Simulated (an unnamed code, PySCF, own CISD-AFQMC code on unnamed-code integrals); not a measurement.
C3H2, SMILES `[C]=C=C` (lower singlet) (charge 0, multiplicity 1). This singlet lies 1.26 eV below the relaxed triplet at the level B3LYP-D3(BJ)/def2-TZVP (PySCF).

Cartesian coordinates (Å):
```xyz
5

C      2.0252    -0.0050     0.7261
C      0.7583    -0.0033     0.5417
C     -0.5481    -0.0015     0.3509
H     -1.0937     0.9160     0.1465
H     -1.1318    -0.9175     0.3904
```
Charge 0, multiplicity 1.

Frozen-core energies in cc-pVDZ from the unnamed code at a geometry from B3LYP-D3(BJ)/def2-TZVP; the HF reference has <S^2> = 0.00 (restricted, and unstable towards unrestricted orbitals) and the T1 diagnostic is 0.018.

```csv
level,energy (Ha)
HF,-114.60354
MP2,-114.95585
CCSD,-114.98885
CCSD(T),-115.00720
```

Q: Estimate the energies of CCSDT, CCSDT(Q), phaseless AFQMC, CISD trial (own CISD-AFQMC code on the unnamed code integrals; ±0.37 mHa) and CCSDTQ, and give each level's difference from CCSDTQ.

A: 
```json
[
 {"level": "MP2", "energy (Ha)": "-114.95585", "difference from CCSDTQ (mHa)": "53.91"},
 {"level": "CCSD", "energy (Ha)": "-114.98885", "difference from CCSDTQ (mHa)": "20.91"},
 {"level": "CCSD(T)", "energy (Ha)": "-115.00720", "difference from CCSDTQ (mHa)": "2.56"},
 {"level": "CCSDT", "energy (Ha)": "-115.00829", "difference from CCSDTQ (mHa)": "1.48"},
 {"level": "CCSDT(Q)", "energy (Ha)": "-115.00989", "difference from CCSDTQ (mHa)": "-0.12"},
 {"level": "phaseless AFQMC, CISD trial (own CISD-AFQMC code on the unnamed code integrals; ±0.37 mHa)", "energy (Ha)": "-115.00873", "difference from CCSDTQ (mHa)": "1.04"},
 {"level": "CCSDTQ", "energy (Ha)": "-115.00976", "difference from CCSDTQ (mHa)": "0.00"}
]
```
